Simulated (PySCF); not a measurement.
Gas-phase reaction: 2 HBNH ⇌ 2 BH + N2H2

Computed with PySCF (xtb for GFN2) and rigid-rotor harmonic-oscillator thermochemistry at 1 bar. † marks an energy on the PBE0/def2-TZVP geometry and frequencies; other levels use their own. MP2 freezes the core. 6-31G* has spherical d functions here. All species are closed-shell singlets. HBNH: computed as isolated molecules; such fragments, hydroxides, amides, oligomers or adducts are transient or little studied in the gas. MP2 isn't extrapolated to the basis-set limit; its ΔH°(298 K) is 1067.0 kJ in def2-SVP and 1049.9 kJ in def2-TZVPP. The harmonic model lacks anharmonicity and excited electronic states, which grow with temperature; levels with a mode under 35 cm⁻¹ are left out.

ΔH° and ΔS° at 298 K: GFN2-xTB 1186 kJ, 136 J/K; HF/6-31G* 901 kJ, 147 J/K; MP2/def2-SVP† 1067 kJ, 142 J/K; PBE/def2-SVP 1057 kJ, 144 J/K.

### Question
With the heat capacities included, give log10 K (1 bar) at 600, 800, 1400, 2000, 2500 K from GFN2-xTB, HF/6-31G*, MP2/def2-SVP†, PBE/def2-SVP.

### Answer
```
T (K)  GFN2-xTB  HF/6-31G*  MP2/def2-SVP†  PBE/def2-SVP
-----  --------  ---------  -------------  ------------
600       -96.2      -70.8          -85.5         -84.6
800       -70.5      -51.3          -62.4         -61.7
1400      -37.5      -26.2          -32.8         -32.3
2000      -24.4      -16.3          -21.0         -20.6
2500      -18.4      -11.7          -15.5         -15.2
```
